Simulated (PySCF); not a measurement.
Gas-phase reaction: 2 SrF₂ + Br₂ ⇌ 2 SrBr + 2 F₂

Energies from PySCF (xtb for GFN2), thermal terms from the rigid-rotor harmonic-oscillator model, ideal gas at 1 bar. 'Table' is the NASA 1993 thermochemical table (part measured, part estimated). † marks an energy on the PBE0/def2-TZVP geometry and frequencies; other levels use their own. CCSD(T) freezes the core. Open shells (unrestricted): SrBr (multiplicity 2); the rest are closed-shell singlets. GFN2 has no spin-polarisation term. Sr: scalar-relativistic def2 core potential, no spin-orbit coupling. Br: all electrons, no relativistic terms. CCSD(T) isn't extrapolated to the basis-set limit; its ΔH°(298 K) is 1231.4 kJ in def2-SVP and 1282.5 kJ in def2-TZVPP. The harmonic model lacks anharmonicity and excited electronic states, which grow with temperature; levels with a mode under 35 cm⁻¹ are left out. Soft modes under 120 cm⁻¹ make the harmonic entropy rough for SrF₂. The table's entry may be an old estimate for SrF₂, SrBr (not checked at source).

log10 K (1 bar standard state):

```json
[
 {"T (K)": "800", "table": "-81.1", "CCSD(T)/def2-SVP†": "-74.7", "CCSD(T)/def2-TZVPP†": "-78.1", "GFN2-xTB": "-55.1", "M06-2X/def2-TZVP†": "-79.5", "PBE0/def2-QZVP†": "-81.8"},
 {"T (K)": "1000", "table": "-63.8", "CCSD(T)/def2-SVP†": "-58.7", "CCSD(T)/def2-TZVPP†": "-61.4", "GFN2-xTB": "-43.0", "M06-2X/def2-TZVP†": "-62.5", "PBE0/def2-QZVP†": "-64.4"},
 {"T (K)": "1200", "table": "-52.3", "CCSD(T)/def2-SVP†": "-48.0", "CCSD(T)/def2-TZVPP†": "-50.3", "GFN2-xTB": "-34.9", "M06-2X/def2-TZVP†": "-51.2", "PBE0/def2-QZVP†": "-52.7"},
 {"T (K)": "1400", "table": "-44.1", "CCSD(T)/def2-SVP†": "-40.4", "CCSD(T)/def2-TZVPP†": "-42.3", "GFN2-xTB": "-29.2", "M06-2X/def2-TZVP†": "-43.2", "PBE0/def2-QZVP†": "-44.5"},
 {"T (K)": "1800", "table": "-33.2", "CCSD(T)/def2-SVP†": "-30.3", "CCSD(T)/def2-TZVPP†": "-31.8", "GFN2-xTB": "-21.5", "M06-2X/def2-TZVP†": "-32.4", "PBE0/def2-QZVP†": "-33.4"}
]
```
Ten kJ in ΔG° is worth 0.65 decades in K at 800 K and 0.29 at 1800 K.
